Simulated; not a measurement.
Worked example: self-consistent single point of Ni (Fm-3m, 1 atom in the cell) in the unnamed code.

Method: PBE (plane waves, PAW; the unnamed code).

```
Ni
1.0
    0.00000     1.75472     1.75472
    1.75472     0.00000     1.75472
    1.75472     1.75472     0.00000
Ni
1
Direct
  0.00000   0.00000   0.00000
```
Moments meant for the start (each program seeds them in its own way; μB, in the order of the atoms Ni): 1.0.

Reference input (self-consistent single point, DFT, PBE, plane waves, default PAW files): basis.ecutwfc = 420 eV; kpoints.mp_grid.grid = 16 16 16; hamiltonian.xc = pbe; hamiltonian.pseudopotentials = {kind: paw} (the program's default PAW files); magnetization.spin_polarized = true; scf.occupations.method = gaussian; scf.occupations.width = 0.1 eV. This run's input differs from it in these lines:

Input for the unnamed code:
```diff
@@ -10,3 +10,3 @@
 kpoints:
-  mp_grid: { grid: [16, 16, 16] }
+  mp_grid: { grid: [26, 26, 26] }
 hamiltonian:
@@ -17,3 +17,3 @@
 scf:
-  occupations: { method: gaussian, width: 0.1 }
+  occupations: { method: fermi_dirac, width: 0.1 }
 output:
```

Output (repeated stretches shortened):

```
SCF iter   1: F=—  HF=-5839.027929 eV  |F-HF|=—  |Δ(HF+E_count)|=         —  Δρ=5.74e-2 (↑4.77e-2 ↓5.74e-2)  dr2=7.04e-1  dr2_m=9.39e-3  M=0.844 μB ∫|m|=0.904 μB  β_m=0.30  ethr=3.10e-3  ⟨swp⟩=5.3  Hψ=75616  notcnv=0
Mixer restart at iter 1: flushing history
all-band conjugate gradients solve this SCF's bands
preconditioner: auto → none
   [... lines left out ...]
SCF iter   9: F=—  HF=-5839.747695 eV  |F-HF|=—  |Δ(HF+E_count)|=   8.10e-7  Δρ=2.49e-5 (↑9.63e-6 ↓2.49e-5)  dr2=7.30e-8  dr2_m=6.04e-9  M=0.624 μB ∫|m|=0.711 μB  β_m=0.97  ethr=3.14e-8  ⟨swp⟩=2.1  Hψ=18665  notcnv=0  defer=256
SCF iter  10: F=-5839.747695 eV  HF=-5839.747695 eV  |F-HF|=4.14e-9  |Δ(HF+E_count)|=   1.30e-8  Δρ=5.29e-6 (↑3.70e-6 ↓5.29e-6)  dr2=4.86e-9  dr2_m=9.07e-11  M=0.624 μB ∫|m|=0.711 μB  ethr=4.06e-10  ⟨swp⟩=3.4  Hψ=51239  notcnv=0
SCF 1 converged in 10 iterations: F = -5839.747695 eV  dr2 = 4.86e-9
Magnetization: 0.6237 μB (9.3119 up, 8.6881 down)
Absolute magnetization: 0.7114 μB (∫|ρ↑−ρ↓|, with the PAW one-centre terms)
Spin contamination: 0.0067 ħ² per cell (⟨S²⟩ above its minimum at these occupations)
Per-site moments (μB) at R_I (Å): [(0.6610610783710568, 1.0236388891440185)]
Free energy (F): -5839.747695 eV
Internal energy: -5839.694435 eV  (E = F + TS)
E sigma→0 (E₀):  -5839.721065 eV
Entropy (-TS):   -0.053259 eV (-53.259 meV/atom)
Fermi energy:    18.332206 eV
--- Forces (eV/Å), atoms counted from 1 ---
  atom   1  Ni    -0.00000000     0.00000000     0.00000000
--- Stress (GPa, compression-positive) ---
        1.926570      -0.000000       0.000000
       -0.000000       1.926570      -0.000000
        0.000000       0.000000       1.926570
  P = ⅓ Tr σ = 1.9266 GPa (19.266 kbar)
  The stress holds the Pulay correction. Without it, at fixed plane waves, as pw.x and ABINIT print it: P = 1.8671 GPa
```

The run converged in 10 iterations. Against the reference run the free energy drops by 23.1 meV/atom, the pressure goes from 1.34 to 1.93 GPa and the size of the net moment hardly changes (0.60 to 0.62 μB/atom).

The starting cell has typed, rounded lattice constants, without a prior relaxation at this level. Its lattice was rescaled by up to half a per cent. With one magnetic atom in the cell only a parallel order is possible. The unnamed code's pressure includes its estimate of the finite-basis (Pulay) stress.
